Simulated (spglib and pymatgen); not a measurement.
# Ca₂As in I4/mmm

Space group I4/mmm (No. 139); a = b = 4.562 Å, c = 15.808 Å, α = β = γ = 90.00°

| atom | site | symmetry | x | y | z |
|---|---|---|---|---|---|
| Ca | 4c | mmm. | 0.0000 | 0.5000 | 0.0000 |
| Ca | 4e | 4mm | 0.0000 | 0.0000 | 0.3208 |
| As | 4e | 4mm | 0.0000 | 0.0000 | 0.1343 |

Q: Decompose the zone-centre vibrations into irreducible representations and say which are IR or Raman active.

A: Point group 4/mmm, 6 atoms in the primitive cell, 18 modes. Γ = 2A1g + 2Eg + 3A2u + B2u + 4Eu. Acoustic: A2u + Eu. IR active: 2A2u + 3Eu. Raman active: 2A1g + 2Eg. Silent: B2u. (Labels as in phonopy's character tables, standard setting.)

The structure is the DFT-relaxed one (GGA, GGA+U or r2SCAN) of Materials Project entry mp-10106. (spglib and pymatgen; tolerance 0.01 Å.)
